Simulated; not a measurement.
Process, species as SMILES: C[SiH]O[SiH3] -> C[SiH-]O[SiH3] (an electron is taken up)
Each molecule is optimised on its own at B3LYP-D3(BJ)/def2-TZVP, one conformer each, not searched for the lowest.

Quantity: adiabatic electron affinity (electronic energy difference), positive where the reaction releases energy, in eV. Cores are frozen in the correlated levels unless marked. UHF or UKS for open shells. No spin-orbit coupling. No relativistic terms. Anions need diffuse functions: aug- sets have them; def2-D sets add few; the other sets have none. Basis-set limits of correlation are two-point, X^-3; Hartree-Fock from the larger set. The bracket is a focal-point correction in the basis named.

```json
[
 {"level": "HF/aug-cc-pV(Q+d)Z", "program": "unnamed code", "adiabatic electron affinity (eV)": "-0.12"},
 {"level": "r2SCAN-D3(BJ)/def2-TZVPD", "program": "unnamed code + dftd3", "adiabatic electron affinity (eV)": "1.02"},
 {"level": "r2SCAN-D4/def2-TZVPD", "program": "unnamed code + dftd4", "adiabatic electron affinity (eV)": "1.03"},
 {"level": "PBE0-D3(BJ)/def2-TZVP", "program": "unnamed code + dftd3", "adiabatic electron affinity (eV)": "0.98"},
 {"level": "CAM-B3LYP-D3(BJ)/def2-TZVPD", "program": "unnamed code + dftd3", "adiabatic electron affinity (eV)": "1.12"},
 {"level": "B2GP-PLYP-D3(BJ)/def2-TZVPD", "program": "unnamed code + dftd3", "adiabatic electron affinity (eV)": "1.06"},
 {"level": "MP2/STO-3G", "program": "unnamed code", "adiabatic electron affinity (eV)": "-3.91"},
 {"level": "CCSD(T)/6-31G", "program": "unnamed code", "adiabatic electron affinity (eV)": "0.57"},
 {"level": "CCSD(T)/aug-cc-pV(D+d)Z", "program": "unnamed code", "adiabatic electron affinity (eV)": "1.27"},
 {"level": "RI-MP2/CBS(aug-cc-pV(T+d)Z,aug-cc-pV(Q+d)Z)+[CCSD(T)-MP2]/aug-cc-pV(T+d)Z", "program": "unnamed code", "adiabatic electron affinity (eV)": "1.26"}
]
```
